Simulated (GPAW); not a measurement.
## Ti3Ag (P4/mmm): the Ag L₃ absorption edge

Aim: the near-edge shape at the Ag L₃ edge of Ti3Ag (P4/mmm), and what the core hole does to it.

Main program and level: GPAW 26.7.0; X-ray absorption from dipole matrix elements to empty bands, plane-wave PAW revPBE.

## Step 1: The starting structure

The structure is tetragonal, space group P4/mmm (No. 123). Conventional cell: a = 4.187 Å, b = 4.187 Å, c = 3.950 Å, α = 90.00°, β = 90.00°, γ = 90.00°. Ag has 12 Ti at 2.88 to 2.96 Å nearest. Nearest to Ti lie 8 Ti at 2.88 Å and 4 Ag at 2.96 Å. Ti has 4 Ag at 2.88 Å and 8 Ti at 2.88 to 2.96 Å nearest. Farther neighbours are not listed.

As a file:

```
Ag Ti
1.0
     4.18700    0.00000    0.00000
     0.00000    4.18700    0.00000
     0.00000    0.00000    3.95000
Ag Ti
1 3
Direct
  0.00000 0.00000 0.00000
  0.50000 0.50000 0.00000
  0.50000 0.00000 0.50000
  0.00000 0.50000 0.50000
```

## Step 2: The field without a hole

A plain self-consistent run shows whether there is a gap, which decides the set-up of the core-hole run.

File scf.py:

```python
import numpy as np
from ase import Atoms
from ase.parallel import parprint, paropen
from gpaw import GPAW, PW, FermiDirac, Mixer, MixerDif, setup_paths
from gpaw.test import gen
setup_paths.insert(0, '.')
gen('Ag', name='nch2p', xcname='revPBE', corehole=(2, 1, 0), write_xml=True)
from gpaw.mpi import world
world.barrier()

atoms = Atoms('AgTi3',
    cell=[[4.187, 0, 0],
     [0, 4.187, 0],
     [0, 0, 3.95]],
    scaled_positions=[[0, 0, 0],
     [0.5, 0.5, 0],
     [0.5, 0, 0.5],
     [0, 0.5, 0.5]],
    pbc=True)
atoms.calc = calc = GPAW(legacy_gpaw=True, mode=PW(430), xc='revPBE', setups={0: 'nch2p'},
    kpts={'size': (6, 6, 6), 'gamma': True}, occupations=FermiDirac(0.05),
    charge=0, mixer=Mixer(0.1, 5, 50), maxiter=150,
    convergence={'density': 0.0001}, txt='scf.txt')
energy = atoms.get_potential_energy() + calc.get_reference_energy()
ef = calc.get_fermi_level()
out = dict(energy=energy, fermi=ef, forces=atoms.get_forces().tolist())
parprint(f'all-electron energy {energy:.4f} eV, Fermi level {ef:.4f} eV')
ev = np.array([[calc.get_eigenvalues(k, s) for k in range(len(calc.get_ibz_k_points()))] for s in range(calc.get_number_of_spins())])
out['homo'], out['lumo'], out['counts'] = ev[ev < ef].max(), ev[ev > ef].min(), sorted(set((ev < ef).sum((0, 2)).tolist()))
out['filled'] = (ev[:, 0] < ef).sum(1).tolist()
import json
with paropen('out.json', 'w') as f:
    json.dump(out, f)
```

Command:

```bash
OMP_NUM_THREADS=1 mpirun -n 4 gpaw python scf.py
```

Numbers of over 12 decimals in the logs are rounded to 6 here.

What it wrote:

```text
Input parameters:
  convergence: {density: 0.0001}
  kpts: {gamma: True,
         size: (6, 6, 6)}
  maxiter: 150
  mixer: {backend: pulay,
          beta: 0.1,
          method: separate,
          nmaxold: 5,
          weight: 50}
  mode: {ecut: 430.0,
         name: pw}
  occupations: {fixmagmom: False,
                name: fermi-dirac,
                width: 0.05}
  setups: {0: nch2p}
  xc: revPBE

Initialize ...

[... PAW data sets ...]

Reference energy: -214286.321194  # eV

Spin-paired calculation

[... convergence settings ...]
Symmetries present (total): 16
  [... symmetry matrices ...]

216 k-points: 6 x 6 x 6 Monkhorst-Pack grid + [1/12,1/12,1/12]
40 k-points in the irreducible part of the Brillouin zone
       k-points in crystal coordinates                weights
   0:     0.00000000    0.00000000    0.00000000          1/216
   1:     0.00000000    0.00000000    0.16666667          2/216
   2:     0.00000000    0.00000000    0.33333333          2/216
   3:     0.00000000    0.00000000    0.50000000          1/216
   4:     0.16666667    0.00000000    0.00000000          4/216
   5:     0.16666667    0.00000000    0.16666667          8/216
   6:     0.16666667    0.00000000    0.33333333          8/216
   7:     0.16666667    0.00000000    0.50000000          4/216
   8:     0.16666667    0.16666667    0.00000000          4/216
   9:     0.16666667    0.16666667    0.16666667          8/216
          ...
  39:     0.50000000    0.50000000    0.50000000          1/216

Wave functions: Plane wave expansion
  Cutoff energy: 430.000 eV
  Number of coefficients (min, max): 1382, 1416
  Pulay-stress correction: 0.000000 eV/Ang^3 (de/decut=0.000000)
  Using FFTW library
  Wavefunction extrapolation:
    Improved wavefunction reuse through dual PAW basis

Occupation numbers: Fermi-Dirac:
  width: 0.0500  # eV

Eigensolver
   Davidson(niter=2)

Densities:
  Coarse grid: 21*21*20 grid
  Fine grid: 42*42*40 grid
  Total Charge: 0.000000

Density mixing:
  Method: separate
  Backend: pulay
  Linear mixing parameter: 0.1
  old densities: 5
  Width of damping distribution: 1.1
  Damping of long wavelength oscillations: 50

[... Hamiltonian set-up ...]
Number of atoms: 4
Number of atomic orbitals: 51
Number of bands in calculation: 36
Number of valence electrons: 53
Bands to converge: occupied

... initialized

Initializing position-dependent things.

Density initialized from atomic densities
Creating initial wave functions:
  36 bands from LCAO basis set

Positions:
   0 Ag     0.000000    0.000000    0.000000    ( 0.0000,  0.0000,  0.0000)
   1 Ti     2.093500    2.093500    0.000000    ( 0.0000,  0.0000,  0.0000)
   2 Ti     2.093500    0.000000    1.975000    ( 0.0000,  0.0000,  0.0000)
   3 Ti     0.000000    2.093500    1.975000    ( 0.0000,  0.0000,  0.0000)

Unit cell:
           periodic     x           y           z      points  spacing
  1. axis:    yes    4.187000    0.000000    0.000000    21     0.1994
  2. axis:    yes    0.000000    4.187000    0.000000    21     0.1994
  3. axis:    yes    0.000000    0.000000    3.950000    20     0.1975

  Lengths:   4.187000   4.187000   3.950000
  Angles:   90.000000  90.000000  90.000000

Effective grid spacing dv^(1/3) = 0.1988

iter:   1   -23.978867
iter:   2   -21.758796   -0.89  -1.28
iter:   3   -21.091913   -1.17  -1.42
iter:   4   -20.986401   -1.73  -1.65
iter:   5   -20.945250   -1.91  -1.84
iter:   6   -21.089145   -1.60  -2.00
iter:   7   -20.953090   -2.14  -2.28
iter:   8   -20.949997   -3.06  -2.76
iter:   9   -20.951835c  -3.21  -2.88
iter:  10   -20.949548c  -3.69  -2.94
iter:  11   -20.949580c  -4.85  -3.52
iter:  12   -20.949574c  -5.47  -3.60
iter:  13   -20.949551c  -5.56  -3.66
iter:  14   -20.949542c  -5.67  -4.10c
iter:  15   -20.949541c  -6.47  -4.73c
iter:  16   -20.949541c  -7.12  -4.74c
iter:  17   -20.949540c  -7.20  -4.72c
iter:  18   -20.949542c  -7.59c -4.66c

Converged after 18 iterations.

Dipole moment: (0.000000, 0.000000, -0.000000) |e|*Ang

Energy contributions relative to reference atoms: (reference = -214286.321194)

Kinetic:         +8.013432
Potential:      -10.001784
External:        +0.000000
XC:             -19.292775
Entropy (-ST):   -0.058900
Local:           +0.361035
SIC:             +0.000000
--------------------------
Free energy:    -20.978992
Extrapolated:   -20.949542

Showing only first 2 kpts
 Kpt  Band  Eigenvalues  Occupancy
  0    24      8.02628    1.99987
  0    25      8.29474    1.97288
  0    26      8.57419    0.42771
  0    27     10.56038    0.00000

  1    24      8.01299    1.99990
  1    25      8.19873    1.99598
  1    26      8.45926    1.46083
  1    27      9.66326    0.00000

Fermi level: 8.50910

No gap
No difference between direct/indirect transitions

Forces in eV/Ang:
  0 Ag    0.00000    0.00000    0.00000
  1 Ti   -0.00000   -0.00000    0.00000
  2 Ti    0.00000   -0.00000    0.00000
  3 Ti   -0.00000    0.00000    0.00000
Scalar-relativistic atomic revPBE calculation for Ag (Silver, Z=47)
Core hole in 2p state (2p occupation: 6.0)
750 radial gridpoints.
|------------------------------------------------|
|------------------------------------------------|
[... the atom generator's iteration count ...]

Energy contributions:
-------------------------
Kinetic:    +5516.848614
XC:          -149.286834
Potential: -10681.658468
-------------------------
Total:      -5314.096689

state      eigenvalue         ekin         rmax
-----------------------------------------------
1s^2.0 :  -929.968010  1181.926748        0.020
2s^2.0 :  -136.964395   243.441829        0.114
2p^6.0 :  -122.933436   232.194596        0.091
3s^2.0 :   -25.109411    67.633088        0.333
3p^6.0 :   -20.486510    62.724736        0.326
3d^10.0:   -13.170635    56.527040        0.274
4s^2.0 :    -3.487572    16.903564        0.823
4p^6.0 :    -2.150416    13.989302        0.877
4d^10.0:    -0.271287     7.693623        1.037
5s^1.0 :    -0.157391     1.379719        2.502
5p^0.0 :    -0.026159     0.388362        3.978
-----------------------------------------------
(units: Bohr and Hartree)

Generating PAW setup
Kinetic energy of the core from tauc = 5489.60551910279
Cutoffs:
rc(s)=2.430
rc(p)=2.510
rc(d)=2.230
rc(vbar)=2.460
rc(comp)=2.370
rc(nct)=2.510

Kinetic energy of the core states: 5354.596853
Charge: 0.0
Core electrons: 30.0
Valence electrons: 17.0
Pseudo-core charge: 0.068833
Shape function alpha=1.780
Pseudo-electron charge 6.142132
state    eigenvalue         norm
--------------------------------
5s(1) :    -0.157391     1.050310
*s    :     0.842609
4p(6) :    -2.150416     0.097478
5p(0) :    -0.026159     1.000370
4d(10):    -0.271287     0.443812
*d    :     0.728713
--------------------------------

Diagonalizing with gridspacing h=0.050

state   all-electron     PAW
-------------------------------
5s:      -0.157391    -0.157519
4p:      -2.150416    -2.150929
4d:      -0.271287    -0.272105
*f:                    0.066425
-------------------------------
all-electron energy -214307.2707 eV, Fermi level 8.5091 eV
```

Elapsed: 15 s, on 4 MPI ranks of Arm Neoverse V2, shared host; peak memory 0.19 GiB; 62 s of CPU time.

The mesh shows no gap, so the system is treated as a metal and the core electron is put at the Fermi level (neutral cell).

## Step 3: Spectrum without a core hole, Ag atom 1

This cheap baseline ignores the attraction of the hole: it shows the absorber's empty states as they are in the ground state. The data set with a hole of occupation 0 only carries the core orbital.

The absorber has 8 Ti at 2.88 Å and 4 Ti at 2.96 Å (distorted cuboctahedral, site symmetry 4/mmm).

File xas.py:

```python
import numpy as np
from ase import Atoms
from ase.parallel import parprint, paropen
from gpaw import GPAW, PW, FermiDirac, Mixer, MixerDif, setup_paths
from gpaw.test import gen
setup_paths.insert(0, '.')
gen('Ag', name='nch2p', xcname='revPBE', corehole=(2, 1, 0), write_xml=True)
from gpaw.mpi import world
world.barrier()

atoms = Atoms('AgTi3',
    cell=[[4.187, 0, 0],
     [0, 4.187, 0],
     [0, 0, 3.95]],
    scaled_positions=[[0, 0, 0],
     [0.5, 0.5, 0],
     [0.5, 0, 0.5],
     [0, 0.5, 0.5]],
    pbc=True)
atoms.calc = calc = GPAW(legacy_gpaw=True, mode=PW(430), xc='revPBE', setups={0: 'nch2p'},
    kpts={'size': (8, 8, 9), 'gamma': True}, occupations=FermiDirac(0.1),
    charge=0, mixer=Mixer(0.1, 5, 50), maxiter=150,
    convergence={'density': 0.0001}, txt='scf.txt')
energy = atoms.get_potential_energy() + calc.get_reference_energy()
ef = calc.get_fermi_level()
out = dict(energy=energy, fermi=ef, forces=atoms.get_forces().tolist())
parprint(f'all-electron energy {energy:.4f} eV, Fermi level {ef:.4f} eV')
ev = np.array([[calc.get_eigenvalues(k, s) for k in range(len(calc.get_ibz_k_points()))] for s in range(calc.get_number_of_spins())])
out['homo'], out['lumo'], out['counts'] = ev[ev < ef].max(), ev[ev > ef].min(), sorted(set((ev < ef).sum((0, 2)).tolist()))
out['filled'] = (ev[:, 0] < ef).sum(1).tolist()

from ase.units import Ha
from gpaw.xas import dipole_matrix_elements
nb = int(calc.get_number_of_electrons() / 2) + 59
top, nb = nb, nb + 8 + nb // 12
nscf = calc.fixed_density(kpts={'size': (5, 5, 5), 'gamma': True}, nbands=nb,
    convergence={'bands': top, 'eigenstates': 1e-5}, maxiter=60, txt='nscf.txt')
cell = atoms.cell.array
ops = [cell.T @ U.T @ np.linalg.inv(cell.T) for U in nscf.wfs.kd.symmetry.op_scc]
E = np.arange(-25, 34, 0.1)
fwhm = np.interp(E, [4, 25], [2.4, 3.5])
Y, X, zero, highest = 0, 0, 1e9, 1e9
for spin in range(nscf.get_number_of_spins()):
    wfs = nscf.wfs
    A = dipole_matrix_elements(wfs.setups[0])
    eps = np.zeros((wfs.kd.nibzkpts, nb))
    d = np.zeros((3, A.shape[1], wfs.kd.nibzkpts, nb), complex)
    for kpt in wfs.kpt_u:
        if kpt.s == spin and 0 in kpt.P_ani:
            eps[kpt.k] = kpt.eps_n * Ha
            d[:, :, kpt.k] = (kpt.weight * wfs.nspins / 2) ** 0.5 * np.inner(A, kpt.P_ani[0])
    world.sum(eps)
    world.sum(d)
    T = np.einsum('amkn,bmkn->abkn', d, d.conj()).real
    T = sum(np.einsum('ai,ijkn,bj->abkn', R, T, R) for R in ops) / len(ops)
    empty = eps > ef
    zero, highest = min(zero, eps[empty].min()), min(highest, eps[:, top - 1].min())
    lines = [(eps, T, empty)] if spin == 0 else lines + [(eps, T, empty)]
for eps, T, empty in lines:
    f = np.einsum('aakn->akn', T).reshape(3, -1)
    x = eps.ravel() - zero
    w = np.interp(x, E, fwhm) / 2.35482
    g = np.exp(-0.5 * ((E[:, None] - x) / w) ** 2) / (w * (2 * np.pi) ** 0.5)
    Y = Y + (f * empty.ravel()) @ g.T
    X = X + (f * ~empty.ravel()) @ g.T
out.update(E=E.round(2).tolist(), xas=Y.tolist(), xes=X.tolist(), zero=zero, valid=highest - zero, nk=len(eps), nb=nb)
for i in range(0, len(E), 10):
    parprint(f'{E[i]:7.2f}', *(f'{v:10.3e}' for v in Y[:, i]))
import json
with paropen('out.json', 'w') as f:
    json.dump(out, f)
```

Command:

```bash
OMP_NUM_THREADS=1 mpirun -n 4 gpaw python xas.py
```

What it wrote:

```text
Input parameters:
  convergence: {density: 0.0001}
  kpts: {gamma: True,
         size: (8, 8, 9)}
  maxiter: 150
  mixer: {backend: pulay,
          beta: 0.1,
          method: separate,
          nmaxold: 5,
          weight: 50}
  mode: {ecut: 430.0,
         name: pw}
  occupations: {fixmagmom: False,
                name: fermi-dirac,
                width: 0.1}
  setups: {0: nch2p}
  xc: revPBE

Initialize ...

[...]
*d    :     0.728713
--------------------------------

Diagonalizing with gridspacing h=0.050

state   all-electron     PAW
-------------------------------
5s:      -0.157391    -0.157519
4p:      -2.150416    -2.150929
4d:      -0.271287    -0.272105
*f:                    0.066425
-------------------------------
all-electron energy -214307.2687 eV, Fermi level 8.5208 eV
[...]
32.00  3.530e-06  3.530e-06  3.197e-06
  33.00  3.343e-06  3.343e-06  3.141e-06
[key lines of the parts left out:]
Converged after 18 iterations.
Dipole moment: (0.000000, 0.000000, -0.000000) |e|*Ang
Free energy:    -21.064011
Fermi level: 8.52083
```

Run time: 33 s. Hardware: 4 MPI ranks; peak memory 0.24 GiB; 2.2 min of CPU time.

The Ag L₃ spectrum, Ag atom 1, no core hole (energy from the lowest empty level; intensity scaled to a mean of 1 over the first 20 eV; polarised curves are means over the symmetry-equivalent atoms):

| E (eV) | isotropic | ε ⊥ c | ε ∥ c |
| --- | --- | --- | --- |
| -2.00 | 0.06 | 0.06 | 0.05 |
| -1.25 | 0.24 | 0.25 | 0.22 |
| -0.50 | 0.62 | 0.64 | 0.57 |
| 0.25 | 1.08 | 1.11 | 1.02 |
| 1.00 | 1.45 | 1.48 | 1.40 |
| 1.75 | 1.68 | 1.70 | 1.65 |
| 2.50 | 1.65 | 1.65 | 1.63 |
| 3.25 | 1.24 | 1.24 | 1.25 |
| 4.00 | 0.75 | 0.74 | 0.76 |
| 4.75 | 0.48 | 0.48 | 0.49 |
| 5.50 | 0.43 | 0.43 | 0.43 |
| 6.25 | 0.49 | 0.48 | 0.50 |
| 7.00 | 0.63 | 0.62 | 0.66 |
| 7.75 | 0.83 | 0.81 | 0.86 |
| 8.50 | 1.01 | 0.99 | 1.03 |
| 9.25 | 1.12 | 1.12 | 1.13 |
| 10.00 | 1.17 | 1.18 | 1.16 |
| 10.75 | 1.20 | 1.21 | 1.18 |
| 11.50 | 1.21 | 1.21 | 1.20 |
| 12.25 | 1.17 | 1.16 | 1.19 |
| 13.00 | 1.10 | 1.08 | 1.14 |
| 13.75 | 1.03 | 1.02 | 1.05 |
| 14.50 | 0.96 | 0.96 | 0.96 |
| 15.25 | 0.91 | 0.91 | 0.89 |
| 16.00 | 0.88 | 0.89 | 0.85 |
| 16.75 | 0.89 | 0.91 | 0.87 |
| 17.50 | 0.93 | 0.94 | 0.91 |
| 18.25 | 0.93 | 0.94 | 0.92 |
| 19.00 | 0.88 | 0.89 | 0.87 |
| 19.75 | 0.82 | 0.83 | 0.79 |
| 20.50 | 0.80 | 0.82 | 0.78 |
| 21.25 | 0.86 | 0.87 | 0.84 |
| 22.00 | 0.96 | 0.96 | 0.96 |
| 22.75 | 1.06 | 1.06 | 1.07 |
| 23.50 | 1.12 | 1.10 | 1.14 |
| 24.25 | 1.12 | 1.10 | 1.16 |
| 25.00 | 1.08 | 1.05 | 1.13 |
| 25.75 | 1.01 | 0.98 | 1.07 |
| 26.50 | 0.94 | 0.91 | 0.99 |
| 27.25 | 0.87 | 0.84 | 0.91 |
| 28.00 | 0.81 | 0.79 | 0.84 |
| 28.75 | 0.78 | 0.77 | 0.79 |
| 29.50 | 0.78 | 0.78 | 0.77 |
| 30.25 | 0.80 | 0.82 | 0.77 |
| 31.00 | 0.83 | 0.85 | 0.77 |
| 31.75 | 0.83 | 0.86 | 0.77 |

Main maxima below 30 eV (height): 2.0 eV (1.71), 11.2 eV (1.21), 18.0 eV (0.94) and 24.0 eV (1.12). At an L edge the dipole rule selects empty d and s states; the absorber's d shell is nominally full, so the onset shows only d character mixed into the empty bands.

The same matrix elements for filled bands give the Ag L₃ emission of Ag atom 1 (ground-state approximation; energy from the lowest empty level, largest value 1):

| E (eV) | emission |
| --- | --- |
| -24.00 | 0.00 |
| -23.25 | 0.00 |
| -22.50 | 0.00 |
| -21.75 | 0.00 |
| -21.00 | 0.00 |
| -20.25 | 0.00 |
| -19.50 | 0.00 |
| -18.75 | 0.00 |
| -18.00 | 0.00 |
| -17.25 | 0.00 |
| -16.50 | 0.00 |
| -15.75 | 0.00 |
| -15.00 | 0.00 |
| -14.25 | 0.00 |
| -13.50 | 0.00 |
| -12.75 | 0.00 |
| -12.00 | 0.00 |
| -11.25 | 0.00 |
| -10.50 | 0.00 |
| -9.75 | 0.00 |
| -9.00 | 0.00 |
| -8.25 | 0.01 |
| -7.50 | 0.06 |
| -6.75 | 0.26 |
| -6.00 | 0.66 |
| -5.25 | 0.98 |
| -4.50 | 0.87 |
| -3.75 | 0.48 |
| -3.00 | 0.17 |
| -2.25 | 0.07 |
| -1.50 | 0.05 |
| -0.75 | 0.05 |
| 0.00 | 0.04 |
| 0.75 | 0.02 |
| 1.50 | 0.01 |
| 2.25 | 0.00 |
| 3.00 | 0.00 |

Emission maxima: -5.0 eV (1.00).

## Step 4: Reference energy of the supercell

The photon energy needs a difference of total energies, so the cell and mesh of the coming hole run are first run without a hole.

Changes to scf.py since step 2:

```diff
@@ -10,6 +10,6 @@
 
-atoms = Atoms('AgTi3',
-    cell=[[4.187, 0, 0],
-     [0, 4.187, 0],
-     [0, 0, 3.95]],
+atoms = Atoms('Ag4Ti12',
+    cell=[[-4.187, -4.187, -3.95],
+     [4.187, 4.187, -3.95],
+     [4.187, -4.187, -3.95]],
     scaled_positions=[[0, 0, 0],
@@ -17,6 +17,18 @@
      [0.5, 0, 0.5],
-     [0, 0.5, 0.5]],
+     [0, 0.5, 0.5],
+     [0.75, 0.25, 0],
+     [0.25, 0.75, 0],
+     [0.25, 0.25, 0.5],
+     [0.75, 0.75, 0.5],
+     [0.5, 0.75, 0.25],
+     [0, 0.25, 0.25],
+     [0, 0.75, 0.75],
+     [0.5, 0.25, 0.75],
+     [0.75, 0, 0.75],
+     [0.25, 0.5, 0.75],
+     [0.25, 0, 0.25],
+     [0.75, 0.5, 0.25]],
     pbc=True)
 atoms.calc = calc = GPAW(legacy_gpaw=True, mode=PW(430), xc='revPBE', setups={0: 'nch2p'},
-    kpts={'size': (6, 6, 6), 'gamma': True}, occupations=FermiDirac(0.05),
+    kpts={'size': (3, 3, 3), 'gamma': True}, occupations=FermiDirac(0.1),
     charge=0, mixer=Mixer(0.1, 5, 50), maxiter=150,
```

Command:

```bash
OMP_NUM_THREADS=1 mpirun -n 4 gpaw python scf.py
```

What it wrote:

```text
Input parameters:
  convergence: {density: 0.0001}
  kpts: {gamma: True,
         size: (3, 3, 3)}
  maxiter: 150
  mixer: {backend: pulay,
          beta: 0.1,
          method: separate,
          nmaxold: 5,
          weight: 50}
  mode: {ecut: 430.0,
         name: pw}
  occupations: {fixmagmom: False,
                name: fermi-dirac,
                width: 0.1}
  setups: {0: nch2p}
  xc: revPBE

Initialize ...

[...]
*s    :     0.842609
4p(6) :    -2.150416     0.097478
5p(0) :    -0.026159     1.000370
4d(10):    -0.271287     0.443812
*d    :     0.728713
--------------------------------

Diagonalizing with gridspacing h=0.050

state   all-electron     PAW
-------------------------------
5s:      -0.157391    -0.157519
4p:      -2.150416    -2.150929
4d:      -0.271287    -0.272105
*f:                    0.066425
-------------------------------
all-electron energy -857229.1017 eV, Fermi level 8.5078 eV
[key lines of the parts left out:]
Converged after 24 iterations.
Dipole moment: (-0.000000, -0.000000, 0.000000) |e|*Ang
Free energy:    -84.279851
Fermi level: 8.50776
```

Run time: 71 s. Hardware: 4 MPI ranks; peak memory 0.3 GiB.

Reference energy: -857229.102 eV with the cores included.

(Continued in part 2 of 3.)

[Banner, clock and machine lines of the logs are left out without a mark of their own.]

[Logs are printed without paths, hosts, clocks, repeated set-up lines and the standing remarks that a program may print on its own settings, such as how far it seeks lower states.]

[Hosts, paths, dates, database ids (printed as entryN), source tags and the programs' standing remarks are cut or masked in the printed files.]

[Lists of maxima count a maximum above −3 eV only where it reaches 4 % of the highest in the window and stands out from its surroundings by 2 % of it (1.5 % where it reaches 55 %); shoulders and weaker maxima are passed over, and of the rest the first, up to two pre-edge ones and the few strongest are named.]
